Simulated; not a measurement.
Process, species as SMILES: FC(F)F [fluoroform] -> F[C](F)F + H atom (the C-H bond breaks)

Wanted: bond dissociation energy (enthalpy at 298 K), in kcal/mol. Set-up: frozen cores in correlated levels; LANL2DZ all-electron up to Ne; open shells spin-unrestricted; no spin-orbit coupling; no dispersion term unless named; 6-311+G** with 5d; non-relativistic; six Cartesian d functions in 6-31G* and its kin unless marked 5d. CBS(X,Y): correlation extrapolated as X^-3; Hartree-Fock from the larger set. The bracket is a focal-point correction in the basis named. Ab initio and DFT rows: single points at B3LYP-D3(BJ) geometries, with unscaled harmonic terms from B3LYP/6-31G* at its own minima.

Measured values: Active Thermochemical Tables 1.112 (ions: stationary electron), as tabulated in the package chemicals; they hold spin-orbit and core effects, anharmonicity. 

Value to compare with, the measured value: 106.5 kcal/mol.

| level | program | bond dissociation energy (enthalpy at 298 K) (kcal/mol) | error |
|---|---|---|---|
| B3LYP/STO-3G | unnamed code | 101.2 | -5.3 |
| B3LYP/3-21G | unnamed code | 102.3 | -4.2 |
| B3LYP/LANL2DZ | unnamed code | 106.1 | -0.4 |
| B3LYP/6-31G | unnamed code | 104.6 | -1.9 |
| B3LYP/6-31G* | unnamed code | 102.7 | -3.8 |
| B3LYP/6-31+G* | unnamed code | 104.0 | -2.5 |
| B3LYP/6-31G** | unnamed code | 103.6 | -2.9 |
| B3LYP/def2-SVP | unnamed code | 102.0 | -4.5 |
| B3LYP/cc-pVDZ | unnamed code | 101.8 | -4.7 |
| B3LYP/6-311+G** | unnamed code | 103.7 | -2.8 |
| B3LYP/def2-TZVPD | unnamed code | 102.9 | -3.6 |
| RI-MP2/CBS(aug-cc-pVTZ,aug-cc-pVQZ)+[CCSD(T)-MP2]/aug-cc-pVTZ | unnamed code | 107.5 | 1.0 |

0 of the 10 habitual levels lie above the measured value; their mean absolute error is 3.3 kcal/mol, the median 3.3.

The sets are all those run for this method; runs whose electronic state is in doubt are left out.
